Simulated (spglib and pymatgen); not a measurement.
An unreduced description of a crystal follows.

```yaml
crystal:
  lattice:
    - [6.58533, 7.19674, -10.00647]
    - [-6.74083, 0.00000, 0.00000]
    - [-6.58533, 0.00000, 10.00647]
  atoms:
    - { symbol: Cl, position: [0.96778, 0.35846, 0.46555] }
    - { symbol: Cl, position: [0.46778, 0.85262, 0.30601] }
    - { symbol: Cl, position: [0.36534, 0.85262, 0.70357] }
    - { symbol: Cl, position: [0.34477, 0.23065, 0.32449] }
    - { symbol: Cl, position: [0.60326, 0.50716, 0.25905] }
    - { symbol: Cl, position: [0.10326, 0.70392, 0.78347] }
    - { symbol: Cl, position: [0.98835, 0.98043, 0.84463] }
    - { symbol: Cl, position: [0.22986, 0.50716, 0.38565] }
    - { symbol: Cl, position: [0.48835, 0.23065, 0.96807] }
    - { symbol: Cl, position: [0.84477, 0.98043, 0.20105] }
    - { symbol: Cl, position: [0.72986, 0.70392, 0.91007] }
    - { symbol: Cl, position: [0.86534, 0.35846, 0.86311] }
    - { symbol: Lu, position: [0.16656, 0.60554, 0.08456] }
    - { symbol: Lu, position: [0.66656, 0.60554, 0.08456] }
    - { symbol: Na, position: [0.58817, 0.31755, 0.76730] }
    - { symbol: Na, position: [0.74495, 0.89353, 0.40182] }
    - { symbol: Na, position: [0.24495, 0.31755, 0.92408] }
    - { symbol: Na, position: [0.16656, 0.10554, 0.58456] }
    - { symbol: Na, position: [0.08817, 0.89353, 0.24504] }
    - { symbol: Na, position: [0.66656, 0.10554, 0.58456] }
```

**Question.** Reduce this cell to its standard setting and name the space group.

**Answer.** Monoclinic, point group 2/m, Pearson symbol mP20; the primitive cell holds 20 atoms. Sites, in one of the equivalent choices of origin:

Space group P2₁/c (No. 14); a = 6.741 Å, b = 7.197 Å, c = 11.979 Å, α = γ = 90.00°, β = 123.35°

```tsv
atom	site	symmetry	x	y	z
Na	2d	-1	0.5000	0.0000	0.5000
Na	4e	1	0.7120	0.0784	0.2389
Lu	2a	-1	0.0000	0.0000	0.0000
Cl	4e	1	0.2471	0.3012	0.0798
Cl	4e	1	0.0984	0.9367	0.2378
Cl	4e	1	0.3749	0.8218	0.0617
```

The structure is the DFT-relaxed one (GGA, GGA+U or r2SCAN) of Materials Project entry mp-1210445. (spglib and pymatgen; tolerance 0.01 Å.)
